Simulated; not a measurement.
SiC (zinc blende, 3C), [112] wires, ended by H, dimers on {100} faces where they fit: gap against diameter

The numbers are results of PBE (plane waves to 420 eV, PAW), not measurements.

Model cells with vacuum, atoms relaxed in the symmetry of the start, period held at the bulk value; no spin polarisation, no spin-orbit coupling. d is the diameter of a cylinder or sphere that holds the atoms under the ending at bulk density. The facets, and so the share of each kind of surface atom, change from size to size. All 6 runs at hand. Cells whose bonds changed on relaxing and cells without a resolved gap, or with an edge level over 85 % on the outer atoms, are not counted.

```csv
cell,d (Å),Kohn-Sham gap (eV),fit,residual
Si8C8H16,6.32,4.09,4.03,0.06
Si11C11H14,7.41,3.46,3.59,-0.13
Si17C17H18,9.21,3.13,3.09,0.04
Si33C37H34,13.21,2.53,2.46,0.07
Si71C75H54,19.08,1.98,2.02,-0.04
```

Least squares on these 5 rows with a + b/d gives a = 1.030, b = 18.95; the standard error (residuals over rows less coefficients) is 0.097 eV. It is the least of the forms tried; the others: a + b/d^1.5, 0.120 eV; a + b/d^2, 0.162 eV.

Question: One run of the series is withheld: Si10C10H18, d (Å) 7.06. What does the fit predict for it, and what does the run give?

Answer: The fit gives 3.71 eV; the run gives 3.66 eV. The fit is high by 0.05 eV, within twice its standard error.
